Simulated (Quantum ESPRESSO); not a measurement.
Input and output of a self-consistent single point for TiCrCuS₄ (Cm, 7 atoms in the cell) (Quantum ESPRESSO)

Level of theory: PBEsol, GBRV 1.5 ultrasoft (PBESOL) pseudopotentials (plane waves; Quantum ESPRESSO 7.5).

The input file:

```fortran
&CONTROL
 calculation = 'scf'
 outdir = './out'
 pseudo_dir = './'
 verbosity = 'high'
 tprnfor = .true.
 tstress = .true.
/
&SYSTEM
 ibrav = 0
 nat = 7
 ntyp = 4
 ecutwfc = 50
 ecutrho = 400
 occupations = 'smearing'
 smearing = 'cold'
 degauss = 0.0073499
 nspin = 2
 starting_magnetization(2) = 0.214
/
&ELECTRONS
 conv_thr = 1.0d-10
 mixing_beta = 0.3
/
ATOMIC_SPECIES
Ti    47.8670  ti_pbesol_v1.4.uspp.F.UPF
Cr    51.9961  cr_pbesol_v1.5.uspp.F.UPF
Cu    63.5460  cu_pbesol_v1.2.uspp.F.UPF
S     32.0600  s_pbesol_v1.4.uspp.F.UPF
CELL_PARAMETERS {angstrom}
   6.5097110000    -1.7467060000     0.0000000000
   6.5097110000     1.7467060000     0.0000000000
  -2.7437310000     0.0000000000     5.3261870000
ATOMIC_POSITIONS {alat}
Ti    1.1610503793    0.0000000000    0.5797185254
Cr    0.3668347710    0.0000000000    0.2025063649
Cu    0.7643156088    0.0000000000    0.3961067487
S     1.0849095996    0.0000000000    0.2324010648
S     0.4419419209    0.0000000000    0.5588799519
S    -0.0674779817    0.0000000000    0.6336127504
S     1.5844642004    0.0000000000    0.1626072532
K_POINTS {automatic}
6 6 4  0 0 0
```

Log, with long lists cut:

```
     Message from routine setup:
     using ibrav=0 with symmetry is DISCOURAGED, use correct ibrav instead
     G-vector sticks info
     --------------------
     sticks:   dense  smooth     PW     G-vecs:    dense   smooth      PW
     Sum        2583    1289    403               110387    39055    6855

     bravais-lattice index     =            0
     lattice parameter (alat)  =      12.7367  a.u.
     unit-cell volume          =     817.3810 (a.u.)^3
     number of atoms/cell      =            7
     number of atomic types    =            4
     number of electrons       =        69.00
     number of Kohn-Sham states=           42
     kinetic-energy cutoff     =      50.0000  Ry
     charge density cutoff     =     400.0000  Ry
     scf convergence threshold =      1.0E-10
     mixing beta               =       0.3000
     number of iterations used =            8  plain     mixing
     Exchange-correlation= SLA  PW   PSX  PSC
                           (   1   4  10   8   0   0   0)

     crystal axes: (cart. coord. in units of alat)
               a(1) = (   0.965835  -0.259156   0.000000 )
               a(2) = (   0.965835   0.259156   0.000000 )
               a(3) = (  -0.407083   0.000000   0.790238 )

     reciprocal axes: (cart. coord. in units 2 pi/alat)
               b(1) = (  0.517687 -1.929340  0.266681 )
               b(2) = (  0.517687  1.929340  0.266681 )
               b(3) = ( -0.000000  0.000000  1.265442 )

     ./ti_pbesol_v1.4.uspp.F.UPF
     Pseudo is Ultrasoft + core correction, Zval = 12.0
     Using radial grid of  851 points,  6 beta functions with:
     Q(r) pseudized with  6 coefficients,  rinner =    1.000   1.000   1.000
                                                       1.000   1.000

     ./cr_pbesol_v1.5.uspp.F.UPF
     Pseudo is Ultrasoft + core correction, Zval = 14.0
     Using radial grid of  857 points,  6 beta functions with:
   [... lines left out ...]
         1        Ti     tau(   1) = (  0.7556600  0.7556600  0.7336000  )
         2        Cr     tau(   2) = (  0.2439100  0.2439100  0.2562600  )
         3        Cu     tau(   3) = (  0.5013100  0.5013100  0.5012500  )
         4        S      tau(   4) = (  0.6236200  0.6236200  0.2940900  )
         5        S      tau(   5) = (  0.3778300  0.3778300  0.7072300  )
         6        S      tau(   6) = (  0.1340400  0.1340400  0.8018000  )
         7        S      tau(   7) = (  0.8636200  0.8636200  0.2057700  )

     number of k points=    47  Marzari-Vanderbilt smearing, width (Ry)=  0.0073
                       cart. coord. in units 2pi/alat
        k(    1) = (   0.0000000   0.0000000   0.0000000), wk =   0.0069444
        k(    2) = (   0.0000000   0.0000000   0.3163604), wk =   0.0138889
        k(    3) = (   0.0000000   0.0000000  -0.6327209), wk =   0.0069444
   [... 44 lines left out ...]

     Dense  grid:   110387 G-vectors     FFT dimensions: (  81,  81,  75)

     Smooth grid:    39055 G-vectors     FFT dimensions: (  60,  60,  54)

     Initial potential from superposition of free atoms

     starting charge      65.9998, renormalised to      69.0000

     negative rho (up, down):  9.931E-04 8.518E-04
     Self-consistent Calculation

     iteration #  1     ecut=    50.00 Ry     beta= 0.30
     Davidson diagonalization with overlap

---- Real-time Memory Report at c_bands before calling an iterative solver
           435 MiB given to the printing process from OS
           425 MiB allocation reported by mallinfo(arena+hblkhd)
------------------
     ethr =  1.00E-02,  avg # of iterations =  3.9

     negative rho (up, down):  1.113E-04 8.577E-04

     total energy              =    -762.32483371 Ry
     estimated scf accuracy    <      69.20669240 Ry

     total magnetization       =     3.12 Bohr mag/cell
     absolute magnetization    =     3.27 Bohr mag/cell

     iteration #  2     ecut=    50.00 Ry     beta= 0.30
     Davidson diagonalization with overlap

---- Real-time Memory Report at c_bands before calling an iterative solver
           770 MiB given to the printing process from OS
           471 MiB allocation reported by mallinfo(arena+hblkhd)
------------------
     ethr =  1.00E-02,  avg # of iterations =  4.0

   [... lines left out ...]
     estimated scf accuracy    <          1.0E-10 Ry

     total magnetization       =     2.99 Bohr mag/cell
     absolute magnetization    =     3.41 Bohr mag/cell

     iteration # 35     ecut=    50.00 Ry     beta= 0.30
     Davidson diagonalization with overlap

---- Real-time Memory Report at c_bands before calling an iterative solver
           809 MiB given to the printing process from OS
           490 MiB allocation reported by mallinfo(arena+hblkhd)
------------------
     ethr =  1.52E-13,  avg # of iterations =  4.1

     negative rho (up, down):  3.314E-04 3.944E-03

     Magnetic moment per site  (integrated on atomic sphere of radius R)
     atom   1 (R=0.147)  charge=  9.5516  magn=  0.0952
     atom   2 (R=0.148)  charge= 11.9166  magn=  2.5948
     atom   3 (R=0.148)  charge= 17.4482  magn=  0.0156
     atom   4 (R=0.147)  charge=  4.0739  magn= -0.0237
     atom   5 (R=0.147)  charge=  4.0824  magn= -0.0120
     atom   6 (R=0.147)  charge=  4.0689  magn= -0.0131
     atom   7 (R=0.147)  charge=  4.0604  magn= -0.0324
     End of self-consistent calculation

 ------ SPIN UP ------------

          k = 0.0000 0.0000 0.0000 (  4911 PWs)   bands (ev):

  -102.4690 -63.4343 -60.1185 -60.0088 -59.9772 -48.3246 -34.9029 -34.8806
   -34.8711 -24.6798 -24.6513 -24.6513  -5.0006  -3.3528  -3.2684  -3.1096
     2.6768   3.2877   4.0118   5.3155   5.5071   5.7062   5.8017   6.3148
     6.3419   6.7234   7.1178   7.1370   7.6346   7.9581   8.2090   8.3742
     8.4532   8.5422   8.5848   8.8181   9.4441   9.7765  10.2864  11.2254
    11.3059  12.1086

     occupation numbers
     1.0000   1.0000   1.0000   1.0000   1.0000   1.0000   1.0000   1.0000
     1.0000   1.0000   1.0000   1.0000   1.0000   1.0000   1.0000   1.0000
     1.0000   1.0000   1.0000   1.0000   1.0000   1.0000   1.0000   1.0000
     1.0000   1.0000   1.0000   1.0000   1.0000   1.0000   1.0000   1.0000
     1.0000   1.0000   1.0000   1.0001   0.0000   0.0000   0.0000   0.0000
     0.0000   0.0000

          k = 0.0000 0.0000 0.3164 (  4888 PWs)   bands (ev):

  -102.4690 -63.4343 -60.1185 -60.0088 -59.9772 -48.3246 -34.9029 -34.8806
   -34.8711 -24.6799 -24.6513 -24.6513  -4.7902  -3.5897  -3.3687  -3.1527
     3.0291   3.6856   4.1956   5.1613   5.5725   5.7312   5.8403   6.1313
     6.3084   6.6825   6.8327   7.1499   7.4372   7.5486   7.8853   7.9587
     8.2461   8.7541   8.9126   9.0284   9.5290  10.0334  10.1924  10.8741
    11.1126  12.0018

     occupation numbers
     1.0000   1.0000   1.0000   1.0000   1.0000   1.0000   1.0000   1.0000
     1.0000   1.0000   1.0000   1.0000   1.0000   1.0000   1.0000   1.0000
     1.0000   1.0000   1.0000   1.0000   1.0000   1.0000   1.0000   1.0000
     1.0000   1.0000   1.0000   1.0000   1.0000   1.0000   1.0000   1.0000
     1.0000   1.0000   1.0060   1.0817   0.0000   0.0000   0.0000   0.0000
     0.0000   0.0000

   [... 45 blocks of this kind left out ...]

 ------ SPIN DOWN ----------

          k = 0.0000 0.0000 0.0000 (  4911 PWs)   bands (ev):

  -102.4451 -60.4884 -60.0891 -59.9871 -59.9600 -48.2196 -32.0230 -31.9880
   -31.9654 -24.5774 -24.5643 -24.5253  -4.9704  -3.3525  -3.2672  -3.1154
   [... lines left out ...]
     the Fermi energy is     9.1783 ev
!    total energy              =    -794.53716934 Ry
   [... lines left out ...]
     hartree contribution      =     313.43860953 Ry
     xc contribution           =    -111.99859729 Ry
     ewald contribution        =    -421.57607186 Ry

     total magnetization       =     2.99 Bohr mag/cell
     absolute magnetization    =     3.41 Bohr mag/cell

     convergence has been achieved in  35 iterations

     negative rho (up, down):  3.314E-04 3.944E-03

     Forces acting on atoms (cartesian axes, Ry/au):

     atom    1 type  1   force =     0.00221198    0.00000000   -0.01149353
     atom    2 type  2   force =    -0.00089758    0.00000000    0.00963086
     atom    3 type  3   force =    -0.00023240    0.00000000    0.00042118
     atom    4 type  4   force =     0.00976460    0.00000000    0.00657502
     atom    5 type  4   force =    -0.00664540    0.00000000   -0.01049850
     atom    6 type  4   force =     0.00751309    0.00000000    0.00505235
     atom    7 type  4   force =    -0.01171429    0.00000000    0.00031262

     Total force =     0.027259     Total SCF correction =     0.000017

     negative rho (up, down):  3.314E-04 3.944E-03
          total   stress  (Ry/bohr**3)                   (kbar)     P=      -71.02
  -0.00047586   0.00000000   0.00002275          -70.00        0.00        3.35
  -0.00000000  -0.00047965   0.00000000           -0.00      -70.56        0.00
   0.00002275   0.00000000  -0.00049281            3.35        0.00      -72.50

   JOB DONE.
```

The run converged in 35 iterations.

The starting cell comes from a database of computed structures (which also holds hypothetical and non-ambient phases and stackings), without a prior relaxation at this level. Its lattice was rescaled by a random factor within 2.5 % of one. With one magnetic atom in the cell only a parallel order is possible. With a pressure of about -7 GPa the cell is away from its equilibrium volume at this level.

Cost on one core of a shared machine: roughly 20 min.
